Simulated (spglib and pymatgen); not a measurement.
Tb(SiAu)$_{2}$ structure problem

```cif
data_Au4Si4Tb2
_chemical_formula_sum 'Tb2 Si4 Au4'
_space_group_name_H-M_alt 'I4/mmm'
_space_group_IT_number 139
_space_group_name_Hall '-I 4 2'
_cell_length_a 4.24383
_cell_length_b 4.24383
_cell_length_c 10.18849
_cell_angle_alpha 90.000
_cell_angle_beta 90.000
_cell_angle_gamma 90.000
loop_
_atom_site_label
_atom_site_type_symbol
_atom_site_symmetry_multiplicity
_atom_site_Wyckoff_symbol
_atom_site_fract_x
_atom_site_fract_y
_atom_site_fract_z
_atom_site_occupancy
Tb1 Tb 2 a 0.00000 0.00000 0.00000 1
Si1 Si 4 e 0.00000 0.00000 0.38785 1
Au1 Au 4 d 0.00000 0.50000 0.25000 1
```

### Question
Compute the powder pattern for Cu Kα radiation (λ = 1.54184 Å).

### Answer
Simulated powder pattern, Cu Kα, λ = 1.54184 Å (kinematic, ideal powder, no thermal factors, no anomalous dispersion; the 30 strongest lines at most, above 1 %, up to 2θ = 90°):

```tsv
2θ (°)	d (Å)	I/Imax (%)	hkl
17.41	5.094	21	(002)
22.70	3.918	11	(101)
29.77	3.001	7.4	(110)
33.80	2.652	12	(103)
34.69	2.586	100	(112)
35.24	2.547	19	(004)
42.61	2.122	33	(200)
46.35	1.959	7.4	(202)
46.78	1.942	12	(114)
48.81	1.866	3.3	(211)
49.63	1.837	5.1	(105)
54.00	1.698	1.6	(006)
55.46	1.657	5.8	(213)
56.44	1.630	20	(204)
61.83	1.500	11	(220)
62.88	1.478	16	(116)
64.77	1.439	2.8	(222)
67.43	1.389	4.0	(215)
70.12	1.342	1.5	(310)
71.11	1.326	2.9	(206)
72.36	1.306	1.3	(303)
72.89	1.298	24	(312)
73.21	1.293	9.4	(224)
74.50	1.274	3.2	(008)
80.98	1.187	5.0	(314)
82.23	1.172	1.1	(118)
83.12	1.162	1.1	(305)
86.57	1.124	1.8	(226)
87.77	1.112	1.6	(323)
89.82	1.092	8.3	(208)
```

Coordinates from mp-569577 of the Materials Project (computed, not measured). Worked out with spglib and pymatgen to 0.01 Å.
